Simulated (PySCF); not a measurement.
Gas-phase reaction: 3 GeF4 + 2 GeH3 = 3 GeH2F2 + 2 GeF3

Energies from PySCF, thermal terms from the rigid-rotor harmonic-oscillator model, ideal gas at 1 bar. † marks an energy on the PBE0/def2-TZVP geometry and frequencies. CCSD(T) freezes the core. Open shells (unrestricted): GeH3 (multiplicity 2), GeF3 (multiplicity 2); the rest are closed-shell singlets. B3LYP is the form with VWN-RPA correlation. Ge: all electrons, no relativistic terms. GeH3, GeH2F2, GeF3: computed as isolated molecules; such fragments, hydroxides, amides, oligomers or adducts are transient or little studied in the gas. CCSD(T) isn't extrapolated to the basis-set limit.

```
level                ΔH°(298 K), kJ
-------------------  --------------
B3LYP/def2-TZVP†                  …
BLYP/def2-TZVP†                 -87
CCSD(T)/def2-SVP†                23
CCSD(T)/def2-TZVPP†              13
HF/def2-TZVP†                     …
r2SCAN/def2-TZVP†                 …
ωB97M-V/def2-TZVP†              -31
```

Q: Fill in the missing entries.

A: 
- B3LYP/def2-TZVP†, ΔH°(298 K), kJ: -57
- HF/def2-TZVP†, ΔH°(298 K), kJ: 10
- r2SCAN/def2-TZVP†, ΔH°(298 K), kJ: -25
